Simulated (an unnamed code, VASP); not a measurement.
# Cross-check of TaGePt (TaGePt in the AlB2 type) between VASP and the unnamed code, part 2 of 2

Aim: how closely do two programs agree when they are given the same cell, functional and k mesh? The cell is generated by rule, not measured, and may not be a known phase. Of the first pair: The cell is taken from a series of runs on this material, whose earlier steps may have relaxed, scaled, displaced or heated it; both programs get it as it stands.

VASP 6.6.1 and the unnamed code.

So far: The structure; VASP: relaxation of cell and atoms, PBE, pair 1; the unnamed code: relaxation of cell and atoms, PBE, pair 1; Comparison.

## 5. The unnamed code: relaxation of cell and atoms, PBE, pair 2

Level of this step: the unnamed code beside VASP: Kohn-Sham DFT, plane waves, PBE (unnamed code).

The relaxed volume is the usual yardstick between codes: in a stiff, nearly cubic crystal its relative difference is about their pressure difference at one cell divided by the bulk modulus. Its start cell is another than that of the pair before, and may be another structure of the material.

The two relaxations start from unlike cells of this crystal, so only their ends are compared.

input.yaml

```yaml
crystal:
  lattice:
    - [3.94411, 0.0, 0.0]
    - [-1.97206, 3.4157, 0.0]
    - [0.0, 0.0, 4.14132]
  atoms:
    - { symbol: Ta, position: [0.0, 0.0, 0.0] }
    - { symbol: Ge, position: [0.33333333, 0.66666667, 0.5] }
    - { symbol: Pt, position: [0.66666667, 0.33333333, 0.5] }
kpoints:
  mp_grid: { grid: [9, 9, 8] }
hamiltonian:
  xc: pbe
  pseudopotentials: { kind: paw, paw: { folder: soft_1 } }
scf:
  occupations: { method: gaussian, width: 0.1 }
output:
  forces: true
  stress: true
  eigenvalues: true
relax:
  adjacent_minimum: "off"
  f_tol: 0.005
  max_steps: 80
  cell: { stress_tol: 0.05 }
```

On the command line:

```console
$ dft run input.yaml --threads 4 --pin off --max-ram 12288MiB --backend cpu --events-out ev --progress --plain --runs-dir out
```

Numbers of over 12 decimals in the logs are rounded to 6 here.

The log of the run:

```text
[...]
Crystal: 3 atoms, lattice volume = 55.791 Å³
Basis set: ecut = 420 eV, 1105 PW (Γ), exchange–correlation on 54×54×60 points (8 copies of the dense FFT grid, shifted against one another)
Bands: 27, of which v1, the nominal top of the filled ones, is band 23 counted from 1 (22 counted from 0)
Symmetry: 12 space group operations
[...]
k-points: 60 of 648 (time reversal used)
[...]
--- Relaxed structure (11 steps of the walk, 10 accepted, 2 SCFs on fresh bases) ---
[...]
cell:  # Å, volume = 48.5414 Å³
    - [4.379055, 3.2050937582128243e-6, 0.0]
    - [-2.189530, 3.792371, 0.0]
    - [0.0, 0.0, 2.922949]
  atoms:
    - { symbol: Ta, position: [0, 0, 0.0] }
    - { symbol: Ge, position: [0.333333, 0.666667, 0.500000] }
    - { symbol: Pt, position: [0.666667, 0.333333, 0.500000] }
[key lines of the parts left out:]
SCF converged after 8 iterations
Free energy (F): -26754.073413 eV
Fermi energy:    19.543253 eV
P = ⅓ Tr σ = 0.0063 GPa (0.063 kbar)
```

The job ended after 35 s (4 threads of Arm Neoverse V1, shared host; peak memory 0.48 GiB).

## 6. VASP: relaxation of cell and atoms, PBE, pair 2

Its own start cell and the same functional, mesh and smearing now go to VASP, with its own data sets.

INCAR

```
SYSTEM = TaGePt
PREC = Accurate
ENCUT = 500
EDIFF = 1E-07
NELM = 120
ISMEAR = 0
SIGMA = 0.1
LREAL = .FALSE.
ALGO = Normal
GGA = PE
NBANDS = 23
LASPH = .TRUE.
LORBIT = 11
LWAVE = .FALSE.
LCHARG = .FALSE.
ISIF = 3
IBRION = 2
NSW = 80
EDIFFG = -0.005
GGA_COMPAT = .FALSE.
NELMIN = 4
KPAR = 2
```

POSCAR

```
TaGePt
1.0
    4.3782850592      0.0000032817      0.0000000000
   -2.1891459019      3.7917045044      0.0000000000
    0.0000000000      0.0000000000      2.9235304998
Ta Ge Pt
1 1 1
Direct
    0.0000000000      0.0000000000      0.0000000000
    0.3333333333      0.6666666667      0.5000000000
    0.6666666667      0.3333333333      0.5000000000
```

KPOINTS

```
Automatic mesh
0
Gamma
9 9 8
0 0 0
```

The projector-augmented-wave data sets are Ta_pv, Ge_d and Pt (PBE family, release 64).

On the command line:

```console
$ mpirun -np 2 vasp_std
```

The log of the run:

```text
[... set-up lines as in an earlier step ...]
 entering main loop
       N       E                     dE             d eps       ncg     rms          rms(c)
DAV:   1     0.290288585823E+03    0.29029E+03   -0.17200E+04  3255   0.320E+03
DAV:   2     0.534869863283E+01   -0.28494E+03   -0.27514E+03  2949   0.703E+02
DAV:   3    -0.239882708520E+02   -0.29337E+02   -0.28740E+02  3306   0.134E+02
DAV:   4    -0.248738603649E+02   -0.88559E+00   -0.88221E+00  3196   0.244E+01
[...]
DAV:  13    -0.235547283523E+02   -0.36558E-06   -0.86189E-07  3595   0.102E-02    0.335E-03
DAV:  14    -0.235547285929E+02   -0.24056E-06   -0.35240E-07  2231   0.931E-03    0.677E-04
DAV:  15    -0.235547285342E+02    0.58611E-07   -0.29257E-08  1646   0.152E-03
   1 F= -.23554729E+02 E0= -.23548698E+02  d E =-.235547E+02
[... from here on, the cycles between the ionic steps are left out ...]
   2 F= -.23554734E+02 E0= -.23548726E+02  d E =-.565396E-05
   3 F= -.23554736E+02 E0= -.23548720E+02  d E =-.788209E-05
   4 F= -.23554736E+02 E0= -.23548723E+02  d E =-.784169E-05
   5 F= -.23554737E+02 E0= -.23548759E+02  d E =-.441226E-06
   6 F= -.23554740E+02 E0= -.23548746E+02  d E =-.353506E-05
[...]
reached required accuracy - stopping structural energy minimisation
```

OUTCAR, selected parts (step 6):

```text
  Total       -0.0049965     -0.0049965      0.0005043      0.0000000      0.0000000      0.0000000
  in kB       -0.1649225     -0.1649225      0.0166462      0.0000000      0.0000000      0.0000000
  external PRESSURE =      -0.1043996 kB  Pullay stress =       0.0000000 kB

 POSITION                                       TOTAL-FORCE (eV/Angst)
 -----------------------------------------------------------------------------------
      4.37975      0.00000      0.00000        -0.000000      0.000000      0.000000
     -0.00000      2.52865      1.46094         0.000000     -0.000000     -0.000000
      2.18987      1.26433      1.46094        -0.000000      0.000000      0.000000
 -----------------------------------------------------------------------------------
    total drift:                                0.000003      0.000000     -0.000000

  FREE ENERGIE OF THE ION-ELECTRON SYSTEM (eV)
  ---------------------------------------------------
  free  energy   TOTEN  =       -23.5547399110 eV

  energy  without entropy=      -23.5427511449  energy(sigma->0) =      -23.54874553

[... 1 part as in an earlier step ...]

[... 3 further parts left out ...]
[key lines of the parts left out:]
E-fermi :   9.2910
```

## 7. Differences

What differs besides the data sets and the points named for the pairs above, as far as they apply: the data sets hold 45 valence electrons in the unnamed code (on its PAW soft_1 files) and 35 in VASP. Total energies have different zeros and are not compared.

The two programs side by side:

```
                                         quantity  unnamed  VASP  difference
                                      volume (Å³)   48.54  48.54     +0.00 %
edge a after relaxation, in the typed setting (Å)   4.379  4.380     -0.02 %
edge c after relaxation, in the typed setting (Å)   2.923  2.922     +0.03 %
```

## 8. VASP: zone-centre phonons, PBE

Second derivatives magnify differences that forces hide, and they need a tight electronic threshold.

INCAR

```
SYSTEM = TaGePt
PREC = Accurate
ENCUT = 500
EDIFF = 1E-08
NELM = 120
ISMEAR = 1
SIGMA = 0.2
LREAL = .FALSE.
ALGO = Normal
GGA = PE
NBANDS = 23
LASPH = .TRUE.
LORBIT = 11
LWAVE = .FALSE.
LCHARG = .FALSE.
ISIF = 2
IBRION = 8
GGA_COMPAT = .FALSE.
KPAR = 2
```

POSCAR

```
TaGePt
1.0
    4.3745863277      0.0000032018      0.0000000000
   -2.1872959367      3.7885012900      0.0000000000
    0.0000000000      0.0000000000      2.9283190932
Ta Ge Pt
1 1 1
Direct
    0.0000000000      0.0000000000      0.0000000000
    0.3333333333      0.6666666667      0.5000000000
    0.6666666667      0.3333333333      0.5000000000
```

KPOINTS

```
Automatic mesh
0
Gamma
4 4 6
0 0 0
```

On the command line:

```console
$ mpirun -np 2 vasp_std
```

The log of the run:

```text
[... set-up lines as in an earlier step ...]
 entering main loop
       N       E                     dE             d eps       ncg     rms          rms(c)
DAV:   1     0.289619185738E+03    0.28962E+03   -0.17221E+04   882   0.318E+03
DAV:   2     0.522303915106E+01   -0.28440E+03   -0.27373E+03   792   0.707E+02
DAV:   3    -0.240221073749E+02   -0.29245E+02   -0.28315E+02   876   0.134E+02
DAV:   4    -0.248971254748E+02   -0.87502E+00   -0.87384E+00   863   0.241E+01
[...]
DAV:  14    -0.235843912203E+02   -0.23767E-06   -0.45425E-07   980   0.105E-02    0.467E-04
DAV:  15    -0.235843911989E+02    0.21410E-07   -0.17556E-08   620   0.123E-03    0.121E-04
DAV:  16    -0.235843911983E+02    0.65575E-09   -0.23160E-09   459   0.490E-04
   1 F= -.23584391E+02 E0= -.23586698E+02  d E =0.691961E-02
 Linear response reoptimize wavefunctions to high precision
DAV:   1    -0.235843911973E+02    0.95679E-09   -0.37634E-10   445   0.212E-04
DAV:   2    -0.235843911974E+02   -0.72760E-10   -0.10469E-10   473   0.102E-04
 Linear response DOF=           6
 Linear response progress:
[...]
RMM:  13    -0.259459653616E+00   -0.39017E-07    0.96377E-09  3605   0.247E-05    0.167E-06
RMM:  14    -0.259459670117E+00   -0.16501E-07    0.55048E-09  2952   0.197E-05    0.117E-06
RMM:  15    -0.259459672583E+00   -0.24659E-08    0.14398E-08  2626   0.187E-05    0.533E-07
 first order change of Fermi-energy   0.19878E-03
 force on displaced ion       3 direction 1 : -13.899   0.004   0.000
 Linear response progress:
  Degree of freedom:   6/  6
       N       E                     dE             d eps       ncg     rms          rms(c)
RMM:   1    -0.245931040165E+00   -0.24593E+00   -0.26833E-01  1595   0.233E+00
RMM:   2    -0.242002647965E+00    0.39284E-02   -0.13812E-02  1538   0.498E-01    0.147E-01
RMM:   3    -0.241610583612E+00    0.39206E-03   -0.56271E-04  1558   0.114E-01    0.827E-02
RMM:   4    -0.241772020637E+00   -0.16144E-03   -0.10877E-03  1639   0.125E-01    0.216E-02
[...]
RMM:   9    -0.241713895158E+00    0.69177E-05    0.94212E-08  1600   0.115E-03    0.938E-05
RMM:  10    -0.241711944506E+00    0.19507E-05    0.22721E-07  1669   0.251E-04    0.393E-05
RMM:  11    -0.241711946391E+00   -0.18841E-08   -0.10906E-08  1775   0.717E-05    0.382E-05
 first order change of Fermi-energy   0.12925E-02
 force on displaced ion       3 direction 3 :   0.000  -0.000  -3.573
 Linear response finished
```

Parts of OUTCAR (step 8):

```text
  Total        0.0381391      0.0381391     -0.3490892     -0.0000000      0.0000000      0.0000000
  in kB        1.2590941      1.2590941    -11.5245511     -0.0000000      0.0000000      0.0000000
  external PRESSURE =      -3.0021209 kB  Pullay stress =       0.0000000 kB

 POSITION                                       TOTAL-FORCE (eV/Angst)
 -----------------------------------------------------------------------------------
      0.00000      0.00000      0.00000        -0.000000     -0.000000      0.000000
     -0.00000      2.52567      1.46416        -0.000000      0.000000      0.000000
      2.18729      1.26284      1.46416         0.000000     -0.000000      0.000000
 -----------------------------------------------------------------------------------
    total drift:                                0.000001     -0.000000     -0.000000

[... 2 further parts left out ...]
```

The k-mesh is coarse for a metal.

## 9. The unnamed code: zone-centre phonons, PBE

The same cell, functional, mesh and smearing now go to the unnamed code, which takes its cutoff from its data sets.

The cell is taken from a series of runs on this material, whose earlier steps may have relaxed, scaled, displaced or heated it; both programs get it as it stands.

input.yaml

```yaml
crystal:
  lattice:
    - [4.3745863277, 3.2018e-06, 0.0]
    - [-2.1872959367, 3.78850129, 0.0]
    - [0.0, 0.0, 2.9283190932]
  atoms:
    - { symbol: Ta, position: [0.0, 0.0, 0.0] }
    - { symbol: Ge, position: [0.3333333333, 0.6666666667, 0.5] }
    - { symbol: Pt, position: [0.6666666667, 0.3333333333, 0.5] }
kpoints:
  mp_grid: { grid: [4, 4, 6] }
hamiltonian:
  xc: pbe
  pseudopotentials: { kind: paw, paw: { folder: soft_1 } }
scf:
  occupations: { method: methfessel_paxton, width: 0.2 }
output:
  eigenvalues: true
phonons:
  method: dfpt
  qmesh: [2, 2, 2]
  temperatures: { t_max: 1000, t_step: 50 }
  qpath:
    path:
      - [[0.0, 0.0, 0.0], [0.5, 0.0, 0.0], [0.33333333, 0.33333333, 0.0], [0.0, 0.0, 0.0], [0.0, 0.0, 0.5], [0.5, 0.0, 0.5], [0.33333333, 0.33333333, 0.5], [0.0, 0.0, 0.5]]
      - [[0.5, 0.0, 0.5], [0.5, 0.0, 0.0]]
      - [[0.33333333, 0.33333333, 0.5], [0.33333333, 0.33333333, 0.0]]
    npoints: 10
```

On the command line:

```console
$ dft run input.yaml --threads 4 --pin off --max-ram 12288MiB --backend cpu --events-out ev --progress --plain --runs-dir out
```

The log of the run:

```text
[...]
Crystal: 3 atoms, lattice volume = 48.531 Å³
Basis set: ecut = 420 eV, 963 PW (Γ), exchange–correlation on 60×60×40 points (8 copies of the dense FFT grid, shifted against one another)
Bands: 27, of which v1, the nominal top of the filled ones, is band 23 counted from 1 (22 counted from 0)
Symmetry: 12 space group operations
k-points: 16 of 96 (time reversal used)
[...]
largest difference from the sums on the solved wave vectors: F 8.20e-2 eV, S 1.14e-4 and C_V 3.23e-5 eV/K
  zero-point energy: 0.072006 eV/cell   skipped modes (ω ≤ 0): 3   left out of the sums: 5.92e-5 of the cell's modes: C_V's classical limit lies that fraction below 3 k_B per atom; for a crystal, a wire or a layer, F and S can be off by more, and a phonons.interpolated_qmesh denser along its periods is the remedy for the sampling
[key lines of the parts left out:]
SCF converged after 12 iterations
Free energy (F): -26754.103655 eV
Fermi energy:    19.481901 eV
```

The job ended after 42 s (4 threads of Arm Neoverse V1, shared host; peak memory 0.55 GiB).

## 10. Comparison

What differs besides the data sets and the points named for the pairs above, as far as they apply: VASP's run holds the zone centre alone; the data sets hold 45 valence electrons in the unnamed code (on its PAW soft_1 files) and 35 in VASP. Total energies have different zeros and are not compared.

Both answers:

```
                  quantity  unnamed  VASP  difference
     optical mode 1 (cm⁻¹)    78.3   78.9     -0.73 %
     optical mode 2 (cm⁻¹)   104.3  104.5     -0.22 %
optical mode 3 to 4 (cm⁻¹)   155.9  155.8     +0.03 %
optical mode 5 to 6 (cm⁻¹)   234.4  235.1     -0.29 %
```

Modes are paired by rising frequency, not by their patterns, so a pair may set unlike modes beside each other; they are those without the splitting of longitudinal modes.

## 11. Results

- difference in edge c after relaxation, in the typed setting (relaxation of cell and atoms, PBE, pair 1): 0.051 %
- difference in edge c after relaxation, in the typed setting (relaxation of cell and atoms, PBE, pair 2): 0.034 %
- r.m.s. difference of the optical zone-centre modes, each program's sorted by frequency (zone-centre phonons, PBE): 0.47 cm⁻¹
- difference in optical mode 1 (zone-centre phonons, PBE): -0.7 %

In words: The difference in edge c after relaxation, in the typed setting is 0.051 % (relaxation of cell and atoms, PBE, pair 1), within the 1.2 % picked in this series as the mark of a large difference, as far as the stopping tolerances let one tell. The data sets hold unlike numbers of valence electrons (45 in the unnamed code and 35 in VASP), so part of the differences may come from the potentials. Among the rows given in per cent, the largest difference of the zone-centre phonons, PBE pair is in optical mode 1, -0.7 %. 1 further pair of this series is not shown here. How closely two codes agree says nothing of how well the functional describes the real material.

[Lines on the potential files, build, host, timing and source positions are cut from VASP's logs without a mark.]

[Logs are printed without paths, hosts, clocks, repeated set-up lines and the standing remarks that a program may print on its own settings, such as how far it seeks lower states.]

[Hosts, paths, dates, database ids (printed as entryN), source tags and the programs' standing remarks are cut or masked in the printed files.]

[VASP runs that did not converge can be left out without a line of their own.]
